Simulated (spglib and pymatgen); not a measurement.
LuH₂ClO₂: a form to analyse

```cif
data_H4Cl2Lu2O4
_chemical_formula_sum 'Lu2 H4 Cl2 O4'
_space_group_name_H-M_alt 'P21/m'
_space_group_IT_number 11
_space_group_name_Hall '-P 2yb'
_cell_length_a 6.09054
_cell_length_b 3.45193
_cell_length_c 6.53077
_cell_angle_alpha 90.000
_cell_angle_beta 104.421
_cell_angle_gamma 90.000
loop_
_atom_site_label
_atom_site_type_symbol
_atom_site_symmetry_multiplicity
_atom_site_Wyckoff_symbol
_atom_site_fract_x
_atom_site_fract_y
_atom_site_fract_z
_atom_site_occupancy
Lu1 Lu 2 e 0.27777 0.75000 0.10271 1
H1 H 2 e 0.12552 0.25000 0.76396 1
H2 H 2 e 0.62700 0.25000 0.30613 1
Cl1 Cl 2 e 0.22487 0.25000 0.42001 1
O1 O 2 e 0.10570 0.25000 0.90688 1
O2 O 2 e 0.54200 0.25000 0.15904 1
```

Question: List the strongest reflections for Mo Kα radiation (λ = 0.71073 Å).

Answer: Simulated powder pattern, Mo Kα, λ = 0.71073 Å (kinematic, ideal powder, no thermal factors, no anomalous dispersion; the 30 strongest lines at most, above 1 %, up to 2θ = 45°):

```
2θ (°)  d (Å)  I/Imax (%)                hkl
------  -----  ----------  -----------------
6.44    6.325         100              (001)
8.19    4.976          24           (-1 0 1)
10.56   3.861          36              (101)
13.04   3.131          20           (-1 0 2)
13.47   3.030          15              (011)
13.70   2.979          36              (110)
13.74   2.971          16           (-2 0 1)
13.84   2.949          34              (200)
14.40   2.836          48           (-1 1 1)
15.88   2.573          40              (111)
16.11   2.537          10              (102)
16.42   2.488          14           (-2 0 2)
17.53   2.332          46              (012)
18.24   2.242         9.9              (210)
18.91   2.163          21           (-1 0 3)
20.28   2.018          23           (-2 1 2)
20.49   1.998          17              (211)
22.21   1.845         8.4              (103)
22.78   1.799          12              (013)
23.33   1.758          10              (301)
23.47   1.747          25           (-3 1 1)
23.76   1.726          15              (020)
24.01   1.708         8.1              (310)
24.05   1.706          12           (-2 1 3)
24.35   1.685          22              (212)
24.74   1.659         9.4           (-3 0 3)
27.60   1.490          11              (220)
28.87   1.426         8.5           (-2 1 4)
30.54   1.349          10           (-1 2 3)
36.27   1.142         8.3  (-3 1 5)+(-4 2 1)
```

The structure is the DFT-relaxed one (GGA, GGA+U or r2SCAN) of Materials Project entry mp-1095529. Worked out with spglib and pymatgen to 0.01 Å.
